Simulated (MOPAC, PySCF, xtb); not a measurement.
Pair of molecules: PH3 (SMILES P) (first 4 atoms) with CH3NO (SMILES NC=O); geometry from B3LYP-D3(BJ)/def2-TZVP, rigid monomers moved along the line of their centres of mass till P1···H9 is 3.10 Å.
(charge 0, multiplicity 1):
```
atom    x (Å)    y (Å)    z (Å)
----  -------  -------  -------
P      0.1640   0.5654  -0.2626
H      1.4398   0.9258  -0.7595
H      0.1494  -0.6993  -0.8989
H     -0.5472   1.2184  -1.2984
N     -0.5308   0.6477   3.7781
C      0.2402  -0.2137   4.4810
O      0.2035  -0.3686   5.6820
H     -1.2004   1.2187   4.2681
H     -0.4461   0.7214   2.7758
H      0.9310  -0.7812   3.8297
```

Counterpoise-corrected where a basis set is named; no monomer relaxation. Rows marked so take none.

Rows in 3-21G carry no dispersion term and start afresh at each structure. The state reached by PM6 isn't checked.

Codes used: MOPAC for PM6 (differences of heats of formation); PySCF for 3-21G rows; xtb for the GFN methods. Each number belongs to the level named beside it.

Q: One of these levels gives -1.69 kcal/mol for the interaction energy. Which one is it?
A. PM6
B. B3LYP/3-21G (no counterpoise)
C. GFN2-xTB

A: A, PM6. The others give -2.14 (GFN2-xTB), -3.33 (B3LYP/3-21G (no counterpoise))
